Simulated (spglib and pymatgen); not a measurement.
**BaEr$_{2}$CoO$_{5}$: one structure**

Space group Pnma (No. 62); a = 12.289 Å, b = 5.722 Å, c = 7.080 Å, α = 90.00°, β = 90.00°, γ = 90.00°

```json
[
 {"atom": "Ba", "site": "4c", "symmetry": ".m.", "x": "0.1006", "y": "0.7500", "z": "0.0791"},
 {"atom": "Er", "site": "4c", "symmetry": ".m.", "x": "0.0744", "y": "0.2500", "z": "0.4015"},
 {"atom": "Er", "site": "4c", "symmetry": ".m.", "x": "0.2915", "y": "0.2500", "z": "0.1196"},
 {"atom": "Co", "site": "4c", "symmetry": ".m.", "x": "0.1522", "y": "0.2500", "z": "0.8079"},
 {"atom": "O", "site": "4c", "symmetry": ".m.", "x": "0.1026", "y": "0.2500", "z": "0.0781"},
 {"atom": "O", "site": "8d", "symmetry": "1", "x": "0.2250", "y": "0.5002", "z": "0.3619"},
 {"atom": "O", "site": "8d", "symmetry": "1", "x": "0.0659", "y": "0.0026", "z": "0.6647"}
]
```

Primitive lattice vectors (Å):
```
12.2891   0.0000   0.0000
 0.0000   5.7219   0.0000
 0.0000   0.0000   7.0801
```

Problem. Give the reciprocal lattice vectors (with 2π) and the volume of the Brillouin zone.

Solution. rows in 1/Å:
```
0.5113  0.0000  0.0000
0.0000  1.0981  0.0000
0.0000  0.0000  0.8874
```

Zone volume 0.4982 Å⁻³.

Problem. How many irreducible k-points remain of a Γ-centred 3×6×5 mesh, with time reversal?

Solution. 24 of 90.

Structure: Materials Project mp-21317, relaxed with DFT. By spglib and pymatgen, symprec 0.01 Å.
